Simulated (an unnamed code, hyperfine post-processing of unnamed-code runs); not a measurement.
# Fermi-contact shifts in Li2VP2O8, part 2 of 2

Wanted: contact shifts and dipolar anisotropies of 7Li, 31P and 17O in paramagnetic Li2VP2O8 at 298 K.

DFT, r2SCAN, plane-wave PAW, default files, collinear spin, scalar-relativistic.

So far. Step 2 (Saturated spin state): Spin density in the bc plane at fractional x = 0.266, with atoms of P and O and Li within 0.2 Å of it.

### Step 3. Reversing single moments

Above the ordering point the moments are not free: their couplings set the Weiss constant, which scales every shift. Reversing one ion measures these couplings, and shows at once how much of each shift that ion sends.

The input, input.yaml:

```yaml
crystal:
  lattice:
    - [5.8526673, 0.0, 0.0]
    - [0.0, 4.8363710095, 0.0]
    - [-0.1017250616, 0.0, 10.0352881915]
  atoms:
    - { symbol: V, position: [0.7713878786, 0.3023906707, 0.2299213806], spin: -0.8 }
    - { symbol: V, position: [0.7713878786, 0.6976093293, 0.7299213806], spin: 0.8 }
    - { symbol: P, position: [0.2689583082, 0.3054321613, 0.0993230641] }
    - { symbol: P, position: [0.2689583082, 0.6945678387, 0.5993230641] }
    - { symbol: P, position: [0.7664352385, 0.8769010057, 0.4107327644] }
    - { symbol: P, position: [0.7664352385, 0.1230989943, 0.9107327644] }
    - { symbol: O, position: [0.7671449302, 0.5695383088, 0.3742176664] }
    - { symbol: O, position: [0.7671449302, 0.4304616912, 0.8742176664] }
    - { symbol: O, position: [0.771163456, 0.9138699672, 0.5623565071] }
    - { symbol: O, position: [0.771163456, 0.0861300328, 0.0623565071] }
    - { symbol: O, position: [0.9665505276, 1.0377331077, 0.3423864624] }
    - { symbol: O, position: [0.9665505276, -0.0377331077, 0.8423864624] }
    - { symbol: O, position: [0.266400196, 0.4135629302, 0.9584372885] }
    - { symbol: O, position: [0.266400196, 0.5864370698, 0.4584372885] }
    - { symbol: O, position: [0.4851540597, 0.4375565439, 0.1754995296] }
    - { symbol: O, position: [0.4851540597, 0.5624434561, 0.6754995296] }
    - { symbol: O, position: [0.5644572883, 0.9640215172, 0.843606202] }
    - { symbol: O, position: [0.5644572883, 0.0359784828, 0.343606202] }
    - { symbol: O, position: [0.0618924435, 0.4394500843, 0.1791416924] }
    - { symbol: O, position: [0.0618924435, 0.5605499157, 0.6791416924] }
    - { symbol: O, position: [0.2692525061, 0.9963905187, 0.1107563011] }
    - { symbol: O, position: [0.2692525061, 0.0036094813, 0.6107563011] }
    - { symbol: Li, position: [0.2675889198, 0.762127947, 0.2713150544] }
    - { symbol: Li, position: [0.2675889198, 0.237872053, 0.7713150544] }
    - { symbol: Li, position: [0.2734752476, 0.1955417056, 0.4425960871] }
    - { symbol: Li, position: [0.2734752476, 0.8044582944, 0.9425960871] }
magnetization:
  spin_polarized: true
kpoints:
  mp_grid: { grid: [4, 5, 3] }
scf:
  lower_state_search: "off"
  occupations: { method: fermi_dirac, width: 0.02 }
hamiltonian:
  xc: r2scan
output:
  efg:
    contact_densities: true
    quadrupole_moments_barn: { V: -0.052, O: -0.02558, Li: -0.0401 }
  forces: false
```

Command:

```console
$ dft run input.yaml --threads 8 --pin off --max-ram 16384MiB --backend cpu --events-out ev --progress --plain --runs-dir out
```

What it wrote:

```text
[a pick of lines, long numbers rounded; other set-up, energy and force rows are left out]
[...]
atom   1  V  V_zz =    -4.463145   η = 0.9021   by run symmetry: allowed   C_q = +5.6118 MHz
[...]
atom   2  V  V_zz =    -4.463145   η = 0.9021   by run symmetry: allowed   C_q = +5.6118 MHz
[...]
atom   3  P  V_zz =    -4.987068   η = 0.4743   by run symmetry: allowed
[...]
atom   4  P  V_zz =    -4.987070   η = 0.4743   by run symmetry: allowed
[...]
atom   5  P  V_zz =    +1.505137   η = 0.3760   by run symmetry: allowed
[...]
atom   6  P  V_zz =    +1.505137   η = 0.3760   by run symmetry: allowed
[...]
atom   7  O  V_zz =   +10.221921   η = 0.1203   by run symmetry: allowed   C_q = -6.3225 MHz
[...]
atom   8  O  V_zz =   +10.221919   η = 0.1203   by run symmetry: allowed   C_q = -6.3225 MHz
[...]
atom   9  O  V_zz =   +10.203082   η = 0.0979   by run symmetry: allowed   C_q = -6.3108 MHz
[...]
atom  12  O  V_zz =    +7.047527   η = 0.9994   by run symmetry: allowed   C_q = -4.3590 MHz
[...]
atom  13  O  V_zz =    +8.181836   η = 0.1369   by run symmetry: allowed   C_q = -5.0606 MHz
[...]
atom  14  O  V_zz =    +8.181835   η = 0.1369   by run symmetry: allowed   C_q = -5.0606 MHz
[...]
atom  19  O  V_zz =    +9.516076   η = 0.3432   by run symmetry: allowed   C_q = -5.8859 MHz
[...]
atom  20  O  V_zz =    +9.516072   η = 0.3432   by run symmetry: allowed   C_q = -5.8859 MHz
[...]
atom  21  O  V_zz =    +8.358524   η = 0.1714   by run symmetry: allowed   C_q = -5.1699 MHz
[...]
atom  22  O  V_zz =    +8.358523   η = 0.1714   by run symmetry: allowed   C_q = -5.1699 MHz
[...]
atom  23  Li V_zz =    -0.217775   η = 0.5857   by run symmetry: allowed   C_q = +0.2112 MHz
[...]
atom  24  Li V_zz =    -0.217775   η = 0.5857   by run symmetry: allowed   C_q = +0.2112 MHz
[...]
atom  25  Li V_zz =    -0.137962   η = 0.4710   by run symmetry: allowed   C_q = +0.1338 MHz
[...]
atom  26  Li V_zz =    -0.137962   η = 0.4709   by run symmetry: allowed   C_q = +0.1338 MHz
[...]
```

Elapsed: 2.1 min, on 8 threads of Arm Neoverse V1, shared host; peak memory 3.1 GiB; 16 min of CPU time.

The parallel state has -18811.5818 eV at zero smearing. Each flip reverses one ion with all its periodic images. It gives an energy and, by half the change of the contact field, the share of that set of ions in each shift at 298 K (ppm; atoms of one site can get unlike shares):

```tsv
atom reversed	energy (eV)	change (meV)	Li(1)	Li(2)	P(1)	P(2)	O(1)	O(2)	O(3)
V1	-18811.5806	1.1	-3.5 / 35	0.1 / 18	29 / 1100	430 / 878	-76 / 293	-297 / 362	-77 / -16
```

In mean-field theory Θ = ΔE (S + 1) / (6 S k_B): Θ = 7 K. Couplings between an ion and its own images are missing, and in this cell images lie no farther than 1.2 times the shortest distance between magnetic ions, so couplings that may matter are lost and this Θ is not relied on. Θ = 0 is used for the shifts.

### Step 4. Other levels of theory

Spin transfer to the ligands hangs on how far the functional delocalises the open shell, so other levels show how much the fields depend on it.

Contact fields (T) with all moments parallel; times on 8 threads of Arm Neoverse V1, shared host. Each level takes the cutoff that its files ask for.

```tsv
level	moment (μB)	time	Li(1)	Li(2)	P(1)	P(2)	O(1)	O(2)
r2SCAN	2.00	2 min	0.0139	0.00783	0.503	0.581	0.0961	0.0288
LDA +U V 2 eV	2.00	46 s	0.0144	0.00657	0.391	0.486	-0.533	-0.558
PBEsol +U V 4 eV	2.00	55 s	0.0100	0.00401	0.389	0.514	-0.567	-0.594
```

### Step 5. Shifts at temperature

The shift is δ = B · g μB (S + 1) / (3 k_B (T − Θ)) with g = 2; at 298 K and Θ = 0 K one tesla gives 2254 ppm. The anisotropy is a sum over point dipoles on the V ions, scaled alike; on atoms bound to V, spin in their own p shell adds an anisotropy that this leaves out.

```tsv
site	nucleus	δ_iso (ppm)	reduced anisotropy (ppm)	asymmetry
Li(1)	7Li	31	-102	0.86
Li(2)	7Li	18	73	0.99
P(1)	31P	1130	170	0.33
P(2)	31P	1310	205	0.99
O(1)	17O	217	587	0.20
O(2)	17O	65	560	0.18
O(3)	17O	-93	450	0.08
O(4)	17O	-123	-77	0.63
O(5)	17O	-1490	625	0.05
O(6)	17O	78	404	0.08
O(7)	17O	-933	602	0.05
O(8)	17O	-46	101	0.58
```

The reduced anisotropy is δ_zz − δ_iso, with zz the principal value farthest from δ_iso. The Weiss constant adds its own doubt: exchange couplings from semilocal functionals can miss even their sign, and a Θ lower by 100 K would lower every shift by 25 %.

17O MAS at 4.7 T (27.1 MHz), 62.5 kHz, 298 K; contact and dipolar shift alone, no orbital or quadrupolar part; lines under 1.5 % of the strongest are left out. Lines of the NMR spectrum (strongest = 100):

```tsv
position (ppm)	label	intensity
-1489.8	O(5) centre	99
-933.4	O(7) centre	99
-123.0	O(4) centre	100
-92.7	O(3) centre	99
-46.1	O(8) centre	100
65.0	O(2) centre	99
77.7	O(6) centre	100
216.7	O(1) centre	99
```

### Step 6. What came out

| Property | Result |
| --- | --- |
| spin of V | 0.50 |
| Weiss constant, mean field (rough, not used) | 7 K |
| 7Li contact shift at 298 K, Θ = 0 K | 31, 18 ppm |
| 31P contact shift at 298 K, Θ = 0 K | 1130, 1310 ppm |
| 17O contact shift at 298 K, Θ = 0 K | 217, 65, -93, -123, -1490, 78, -933, -46 ppm |

In words: At 298 K the V moments shift 7Li on Li(1) by 31 ppm, 7Li on Li(2) by 18 ppm, 31P on P(1) by 1130 ppm, 31P on P(2) by 1310 ppm, 17O on O(1) by 217 ppm and 17O on O(2) by 65 ppm, scaled with a pure Curie law. No measured Weiss constant is at hand, and the one from single flips is too rough to scale with, so the shifts are given for a pure Curie law; each 30 K of Θ would move them by about 10 %. Over the levels shown that keep the moment, the field at Li(1) runs from 0.0100 T (PBEsol +U V 4 eV) to 0.0144 T (LDA +U V 2 eV); among the sites in the table it changes sign at O(1) and O(2). On O(1) and O(2) the levels differ even in sign, so neither size nor sign of that shift is settled. 1 further run of this session (trial settings, or flips that did not finish) is not shown. All this holds only well above the ordering temperature and the strongest exchange, neither of which is computed. The orbital (chemical) shift and the pseudocontact shift from g anisotropy are not included. The moment is taken as spin only; V in this state can carry an orbital part, which tends to lower the real effective moment. For anions bound to the magnetic ion the point-dipole anisotropy lacks the spin in their own p orbitals, and their lines are broad and relax fast. On O(1), O(2), O(3), O(4), O(5) and O(6) and others total and valence fields differ by over a quarter of the total (by up to 4.7 times the total); that core part hangs on the functional and on the program's treatment of the cores, and where it exceeds the total neither size nor sign of the shift is settled. The dipole sum is for a spherical crystallite; bulk susceptibility, which broadens real lines, and quadrupolar couplings are left out.

[Logs are printed without paths, hosts, clocks, repeated set-up lines and the standing remarks that a program may print on its own settings, such as how far it seeks lower states.]

[Hosts, paths, dates, database ids (printed as entryN), source tags and the programs' standing remarks are cut or masked in the printed files.]
